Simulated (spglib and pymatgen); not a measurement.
Space group I4/mmm (No. 139); a = 4.081 Å, b = 4.081 Å, c = 11.393 Å, α = 90.00°, β = 90.00°, γ = 90.00°

| atom | site | symmetry | x | y | z |
|---|---|---|---|---|---|
| Ca | 2a | 4/mmm | 0.0000 | 0.0000 | 0.0000 |
| Al | 4d | -4m2 | 0.0000 | 0.5000 | 0.2500 |
| Zn | 4e | 4mm | 0.0000 | 0.0000 | 0.3919 |

The cell is strained by +2 % along [100]; perpendicular directions and fractional coordinates are kept.

Problem. Give the symmetry of the changed crystal and its independent sites.

Solution. Orthorhombic, point group mmm (order 8, from 16), Pearson symbol oI10. Sites in one of the equivalent settings:

Space group Immm (No. 71); a = 4.081 Å, b = 4.163 Å, c = 11.393 Å, α = 90.00°, β = 90.00°, γ = 90.00°

| atom | site | symmetry | x | y | z |
|---|---|---|---|---|---|
| Ca | 2a | mmm | 0.0000 | 0.0000 | 0.0000 |
| Al | 4j | mm2 | 0.0000 | 0.5000 | 0.2500 |
| Zn | 4i | mm2 | 0.0000 | 0.0000 | 0.3919 |

Coordinates from mp-30175 of the Materials Project (computed, not measured). (spglib and pymatgen; tolerance 0.01 Å.)
